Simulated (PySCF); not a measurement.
Gas-phase reaction: C₂H₄ + C₄H₆ (butadiene) → 2 C₃H₅ (allyl)

Computed with PySCF and rigid-rotor harmonic-oscillator thermochemistry at 1 bar. Table values come from the NASA 1993 polynomials. 6-31G* has spherical d functions here. Open shells (unrestricted): C₃H₅ (allyl) (multiplicity 2); the rest are closed-shell singlets. B3LYP is the form with VWN-RPA correlation. The table's entry may be an old estimate for C₃H₅ (allyl) (not checked at source).

PBE/def2-SVP gives ΔH°(298 K) = 148.7 kJ.

What does B3LYP/6-31G* give, and where does the table lie?

B3LYP/6-31G*: 143.8 kJ. Table: 175.5 kJ.
